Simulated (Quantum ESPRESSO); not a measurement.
## Electric field gradients in Cs₂NaSbI₆

```
CELL_PARAMETERS angstrom
      0.00000     6.20207     6.20207
      6.20207     0.00000     6.20207
      6.20207     6.20207     0.00000
ATOMIC_POSITIONS crystal
  Cs 0.75000 0.75000 0.75000
  Cs 0.25000 0.25000 0.25000
  Na 0.50000 0.50000 0.50000
  Sb 0.00000 0.00000 0.00000
  I  0.75562 0.24438 0.24438
  I  0.24438 0.75562 0.75562
  I  0.24438 0.75562 0.24438
  I  0.75562 0.24438 0.75562
  I  0.24438 0.24438 0.75562
  I  0.75562 0.75562 0.24438
```
Geometry: a computed entry of the Materials Project; it was not checked against measured cells. It is Cs2NaSbI6 in Fm-3m; whether this form has been observed was not checked. Stability against distortions was not tested.

Convention: |Vzz| is the largest principal value, η_Q = (Vxx − Vyy)/Vzz, |C_Q| = |eQVzz/h|. Cores are frozen. I had no test against all-electron runs. Spin–orbit coupling is left out, a limit on I.

Quadrupole moments taken as inputs (sizes, barn, from the tables of PySCF and pymatgen): ¹³³Cs 0.00343, ²³Na 0.104, ¹²¹Sb 0.543, ¹²⁷I 0.696.

Q: What do the calculations give at each independent site (field gradients by a PBE PAW density (pw.x of a modified build of Quantum ESPRESSO, JTH datasets) with the all-electron reconstruction of Petrilli and co-workers, 30 Ha, k-mesh 3×3×3 through Γ)?

A: 
| site | site symmetry | Vzz (a.u.) | η_Q | ∣C_Q∣ (MHz) |
|---|---|---|---|---|
| Cs (atoms 1, 2) | -43m | 0 | – | 0 (¹³³Cs) |
| Na (atom 3) | m-3m | 0 | – | 0 (²³Na) |
| Sb (atom 4) | m-3m | 0 | – | 0 (¹²¹Sb) |
| I (atoms 5, 6, 7, 8, 9, 10) | 4mm | 4.307 | 0.00 | 704 (¹²⁷I) |
